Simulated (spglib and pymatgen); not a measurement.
Space group Pnma (No. 62); a = 7.1884 Å, b = 7.0836 Å, c = 5.5116 Å, α = β = γ = 90.00°

```csv
atom,site,symmetry,x,y,z
Lu,4c,.m.,0.0256,0.2500,0.1452
Ge,4c,.m.,0.1192,0.7500,0.3581
Pd,8d,1,0.1858,0.0508,0.5846
```

Decompose the zone-centre vibrations into irreducible representations and say which are IR or Raman active.

Point group mmm, 16 atoms in the primitive cell, 48 modes. Γ = 7Ag + 5B1g + 7B2g + 5B3g + 5Au + 7B1u + 5B2u + 7B3u. Acoustic: B1u + B2u + B3u. IR active: 6B1u + 4B2u + 6B3u. Raman active: 7Ag + 5B1g + 7B2g + 5B3g. Silent: 5Au. (Labels as in phonopy's character tables, standard setting.)

The structure is the DFT-relaxed one (GGA, GGA+U or r2SCAN) of Materials Project entry mp-1189057. Worked out with spglib and pymatgen to 0.01 Å.
